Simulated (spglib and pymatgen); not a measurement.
**Ca3Mn2O7: one structure**

```yaml
crystal:
  lattice:
    - [-1.89305, 1.89305, 9.68342]
    - [1.89305, -1.89305, 9.68342]
    - [1.89305, 1.89305, -9.68342]
  atoms:
    - { symbol: Ca, position: [0.50000, 0.50000, 0.00000] }
    - { symbol: Ca, position: [0.68374, 0.68374, 0.00000] }
    - { symbol: Ca, position: [0.31626, 0.31626, 0.00000] }
    - { symbol: Mn, position: [0.89989, 0.89989, 0.00000] }
    - { symbol: Mn, position: [0.10011, 0.10011, 0.00000] }
    - { symbol: O, position: [0.00000, 0.00000, 0.00000] }
    - { symbol: O, position: [0.80191, 0.80191, 0.00000] }
    - { symbol: O, position: [0.19809, 0.19809, 0.00000] }
    - { symbol: O, position: [0.90218, 0.40218, 0.50000] }
    - { symbol: O, position: [0.09782, 0.59782, 0.50000] }
    - { symbol: O, position: [0.40218, 0.90218, 0.50000] }
    - { symbol: O, position: [0.59782, 0.09782, 0.50000] }
```

Question: Compute the reciprocal basis b1, b2, b3 (a_i·b_j = 2π δ_ij).

Answer: rows in 1/Å:
```
0.0000  1.6595  0.3244
1.6595  0.0000  0.3244
1.6595  1.6595  0.0000
```

Zone volume 1.787 Å⁻³.

Question: How many irreducible k-points remain of a Γ-centred 16×16×16 mesh, with time reversal?

Answer: 349 of 4096.

The structure is the DFT-relaxed one (GGA, GGA+U or r2SCAN) of Materials Project entry mp-19124. (spglib and pymatgen; tolerance 0.01 Å.)
